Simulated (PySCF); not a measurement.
CH6BCl2N, singlet, at a GFN2-xTB geometry; CASSCF(8,7)/STO-3G (PySCF).

Input for PySCF:
```python
from pyscf import gto, scf, mcscf
import numpy

mol = gto.M(
    atom='''
B    -0.20955592   -0.09972440   -0.19643336
Cl    0.18357349    1.68985002   -0.02271410
Cl    0.24872330   -1.06128021    1.30446514
C    -1.67922837   -0.40807539   -0.76347423
H    -1.86989437    0.11446416   -1.69841062
H    -2.44756922   -0.08896472   -0.06426778
H    -1.83233281   -1.47167627   -0.93323686
N     0.91955334   -0.60050820   -1.28994257
H     0.84349321   -1.60541892   -1.43886443
H     1.83580494   -0.38826663   -0.89496155
H     0.80772938   -0.09519268   -2.16741624
''',
    basis='sto-3g',
    verbose=4,
)

mf = scf.RHF(mol)
mf.kernel()
mc = mcscf.CASSCF(mf, 7, 8)
mc.fix_spin_(ss=0.0)
mc.kernel()
occ = numpy.linalg.eigvalsh(mc.fcisolver.make_rdm1(mc.ci, mc.ncas, mc.nelecas))[::-1]
ss = mc.fcisolver.spin_square(mc.ci, mc.ncas, mc.nelecas)[0]
print('natural occupations', occ.round(4), ' <S^2>', round(ss, 4))
```

It wrote (shortened):

```
PySCF version 2.14.0

[INPUT] verbose = 4
[INPUT] num. atoms = 11
[INPUT] num. electrons = 58
[INPUT] charge = 0
[INPUT] spin (= nelec alpha-beta = 2S) = 0
[INPUT] symmetry False subgroup None
[INPUT] Mole.unit = angstrom
[INPUT] Symbol           X                Y                Z      unit          X                Y                Z       unit  Magmom
[...]
nuclear repulsion = 282.485807648953
number of shells = 25
number of NR pGTOs = 117
number of NR cGTOs = 39
basis = sto-3g
ecp = {}

******** <class 'pyscf.scf.hf.RHF'> ********
method = RHF
initial guess = minao
damping factor = 0
level_shift factor = 0
DIIS = <class 'pyscf.scf.diis.CDIIS'>
diis_start_cycle = 1
diis_space = 8
diis_damp = 0
SCF conv_tol = 1e-09
SCF conv_tol_grad = None
SCF max_cycles = 50
direct_scf = True
direct_scf_tol = 1e-13
Set gradient conv threshold to 3.16228e-05
Initial guess from minao.
init E= -1028.24688740518
[...]
cycle= 1 E= -1028.24007652762  delta_E= 0.00681  |g|= 0.353  |ddm|= 3.71
[...]
cycle= 2 E= -1028.30476349126  delta_E= -0.0647  |g|= 0.0987  |ddm|= 0.803
[...]
cycle= 3 E= -1028.30903609351  delta_E= -0.00427  |g|= 0.0274  |ddm|= 0.172
[...]
cycle= 4 E= -1028.3095239911  delta_E= -0.000488  |g|= 0.00387  |ddm|= 0.0758
[...]
cycle= 5 E= -1028.30953254166  delta_E= -8.55e-06  |g|= 0.00088  |ddm|= 0.00882
[...]
cycle= 6 E= -1028.30953301719  delta_E= -4.76e-07  |g|= 0.000143  |ddm|= 0.00221
[...]
cycle= 7 E= -1028.30953302898  delta_E= -1.18e-08  |g|= 2.1e-05  |ddm|= 0.000357
[...]
cycle= 8 E= -1028.30953302927  delta_E= -2.88e-10  |g|= 3.09e-06  |ddm|= 5.81e-05
[...]
Extra cycle  E= -1028.30953302928  delta_E= -6.37e-12  |g|= 9.46e-07  |ddm|= 6.53e-06
converged SCF energy = -1028.30953302928

******** <class 'pyscf.mcscf.mc1step.CASSCF'> ********
CAS (4e+4e, 7o), ncore = 25, nvir = 7
max_cycle_macro = 50
max_cycle_micro = 4
conv_tol = 1e-07
conv_tol_grad = None
orbital rotation max_stepsize = 0.02
orbital rotation threshold for CI restart = 0.01
augmented hessian ah_max_cycle = 30
augmented hessian ah_conv_tol = 1e-12
augmented hessian ah_linear dependence = 1e-14
augmented hessian ah_level shift = 1e-08
augmented hessian ah_start_tol = 2.5
augmented hessian ah_start_cycle = 3
augmented hessian ah_grad_trust_region = 3
kf_trust_region = 3
kf_interval = 4
ci_response_space = 4
ci_grad_trust_region = 3
with_dep4 0
natorb = False
canonicalization = True
sorting_mo_energy = False
ao2mo_level = 2
internal_rotation = False
[...]
CASCI E = -1028.31095870459  S^2 = 0.0000000
[...]
macro iter  40 (  7 JK    2 micro), CASSCF E = -1028.34614788883  dE = -3.10654625e-04  S^2 = 0.0000000
               |grad[o]|=0.00388  |grad[c]|=0.00743  |ddm|=0.00259  |maxRot[o]|=0.0599
macro iter  41 ( 17 JK    4 micro), CASSCF E = -1028.34550951730  dE =  6.38371535e-04  S^2 = 0.0000000
               |grad[o]|=0.0046  |grad[c]|=0.0526  |ddm|=0.00641  |maxRot[o]|=0.104
macro iter  42 ( 21 JK    4 micro), CASSCF E = -1028.34554393859  dE = -3.44212890e-05  S^2 = 0.0000000
               |grad[o]|=0.00497  |grad[c]|=0.0052  |ddm|=0.000424  |maxRot[o]|=0.0281
macro iter  43 (  7 JK    2 micro), CASSCF E = -1028.34582045169  dE = -2.76513103e-04  S^2 = 0.0000000
               |grad[o]|=0.00425  |grad[c]|=0.00174  |ddm|=0.000999  |maxRot[o]|=0.0362
macro iter  44 (  7 JK    2 micro), CASSCF E = -1028.34620812562  dE = -3.87673931e-04  S^2 = 0.0000000
               |grad[o]|=0.00288  |grad[c]|=0.00359  |ddm|=0.00234  |maxRot[o]|=0.0507
macro iter  45 (  7 JK    2 micro), CASSCF E = -1028.34652921557  dE = -3.21089954e-04  S^2 = 0.0000000
               |grad[o]|=0.00288  |grad[c]|=0.00507  |ddm|=0.00342  |maxRot[o]|=0.0595
macro iter  46 (  7 JK    2 micro), CASSCF E = -1028.34670169520  dE = -1.72479623e-04  S^2 = 0.0000000
               |grad[o]|=0.0028  |grad[c]|=0.0042  |ddm|=0.00375  |maxRot[o]|=0.0645
macro iter  47 (  6 JK    2 micro), CASSCF E = -1028.34675012038  dE = -4.84251807e-05  S^2 = 0.0000000
               |grad[o]|=0.00135  |grad[c]|=0.00107  |ddm|=0.00227  |maxRot[o]|=0.048
macro iter  48 (  7 JK    2 micro), CASSCF E = -1028.34677516016  dE = -2.50397848e-05  S^2 = 0.0000000
               |grad[o]|=0.000706  |grad[c]|=0.000514  |ddm|=0.00226  |maxRot[o]|=0.0487
macro iter  49 ( 12 JK    3 micro), CASSCF E = -1028.34676836852  dE =  6.79164532e-06  S^2 = 0.0000000
               |grad[o]|=0.000414  |grad[c]|=0.00121  |ddm|=0.00553  |maxRot[o]|=0.0799
macro iter  50 ( 21 JK    4 micro), CASSCF E = -1028.34677714247  dE = -8.77395291e-06  S^2 = 0.0000000
               |grad[o]|=0.00129  |grad[c]|=0.00271  |ddm|=0.000618  |maxRot[o]|=0.0948
1-step CASSCF not converged,  50 macro (576 JK 137 micro) steps
CASSCF canonicalization
Density matrix diagonal elements [1.98779417 1.99696466 1.98201755 1.98339699 0.01711343 0.01623051
 0.01648269]
CASSCF energy = -1028.34677714247
CASCI E = -1028.34677714247  E(CI) = -12.9835998681110  S^2 = 0.0000000
natural occupations [1.9981 1.9881 1.9826 1.9821 0.0201 0.016  0.013 ]  <S^2> 0.0
```

The run did not converge; its last values are not results.
